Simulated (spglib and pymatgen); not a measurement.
Eu(FeP)2: one structure

Space group I4/mmm (No. 139); a = b = 3.776 Å, c = 10.802 Å, α = β = γ = 90.00°

| atom | site | symmetry | x | y | z |
|---|---|---|---|---|---|
| Eu | 2a | 4/mmm | 0.0000 | 0.0000 | 0.0000 |
| Fe | 4d | -4m2 | 0.0000 | 0.5000 | 0.2500 |
| P | 4e | 4mm | 0.0000 | 0.0000 | 0.3493 |

Task: Which reflections appear in the electron diffraction pattern down [110]?

Result: one of each Friedel pair, out to 0.84 1/Å (kinematic intensities, thin crystal, no double diffraction; above 0.5 % of the strongest):

| hkl | g (1/Å) | d (Å) | I (%) |
|---|---|---|---|
| 002 | 0.185 | 5.401 | 7.6 |
| 004 | 0.370 | 2.701 | 72 |
| 1 -1 0 | 0.375 | 2.670 | 22 |
| 1 -1 2 | 0.418 | 2.394 | 100 |
| 1 -1 -2 | 0.418 | 2.394 | 100 |
| 1 -1 4 | 0.527 | 1.899 | 9.0 |
| 1 -1 -4 | 0.527 | 1.899 | 9.0 |
| 006 | 0.555 | 1.800 | 6.2 |
| 1 -1 6 | 0.670 | 1.493 | 90 |
| 1 -1 -6 | 0.670 | 1.493 | 90 |
| 008 | 0.741 | 1.350 | 53 |
| 2 -2 0 | 0.749 | 1.335 | 76 |
| 2 -2 2 | 0.772 | 1.296 | 0.5 |
| 2 -2 -2 | 0.772 | 1.296 | 0.5 |
| 2 -2 4 | 0.836 | 1.197 | 20 |
| 2 -2 -4 | 0.836 | 1.197 | 20 |

The structure is the DFT-relaxed one (GGA, GGA+U or r2SCAN) of Materials Project entry mp-20095. Worked out with spglib and pymatgen to 0.01 Å.
